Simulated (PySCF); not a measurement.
Input file for PySCF: D3(BJ) and D4 dispersion corrections on CH6O2Si (SMILES CO[SiH2]O), a point of a torsion scan.

```python
from pyscf import gto
from pyscf.dispersion import dftd3, dftd4

mol = gto.M(
    atom='''
    C     1.34418033   -0.33998169    0.05191401
    O     0.96514221    0.98968582    0.25026564
    Si    1.11501174    2.28296361   -0.69868709
    O     2.57006749    2.20562834   -1.43274990
    H     1.81853005   -0.48800532   -0.91864672
    H     2.04499880   -0.62784264    0.83858929
    H     0.45676321   -0.97550802    0.11490740
    H     0.08861769    2.32422097   -1.74426231
    H     1.02583549    3.36311906    0.26855879
    H     2.86200284    2.88963531   -2.02649626
    ''',
    basis='def2-svp',
    charge=0, spin=0, verbose=0, max_memory=1800)
d3, d4 = {}, {}
for xc in ['hf', 'pbe', 'blyp', 'revpbe', 'tpss', 'r2scan', 'b3lyp', 'pbe0', 'bhlyp', 'camb3lyp', 'b2plyp']:
    d3[xc] = float(dftd3.DFTD3Dispersion(mol, xc=xc, version='d3bj', atm=False).get_dispersion()['energy'])
    print(f'D3(BJ) {xc:10s} {d3[xc]:14.8f} Eh')
for xc in ['hf', 'pbe', 'blyp', 'revpbe', 'tpss', 'r2scan', 'b3lyp', 'pbe0', 'bhlyp', 'camb3lyp', 'b2plyp']:
    d4[xc] = float(dftd4.DFTD4Dispersion(mol, xc={'camb3lyp': 'cam-b3lyp'}.get(xc, xc), atm=True).get_dispersion()['energy'])
    print(f'D4     {xc:10s} {d4[xc]:14.8f} Eh')
```

Program output:

```
D3(BJ) hf            -0.04975216 Eh
D3(BJ) pbe           -0.00604152 Eh
D3(BJ) blyp          -0.01286145 Eh
D3(BJ) revpbe        -0.01534174 Eh
D3(BJ) tpss          -0.00759486 Eh
D3(BJ) r2scan        -0.00168018 Eh
D3(BJ) b3lyp         -0.01051463 Eh
D3(BJ) pbe0          -0.00521229 Eh
D3(BJ) bhlyp         -0.00825227 Eh
D3(BJ) camb3lyp      -0.00469332 Eh
D3(BJ) b2plyp        -0.00488409 Eh
D4     hf            -0.02244343 Eh
D4     pbe           -0.00603021 Eh
D4     blyp          -0.01347778 Eh
D4     revpbe        -0.01985933 Eh
D4     tpss          -0.00815361 Eh
D4     r2scan        -0.00148366 Eh
D4     b3lyp         -0.00968463 Eh
D4     pbe0          -0.00504722 Eh
D4     bhlyp         -0.00701640 Eh
D4     camb3lyp      -0.00506164 Eh
D4     b2plyp        -0.00419652 Eh
```

The run finished.

Cost: very roughly 0.03 core-seconds.
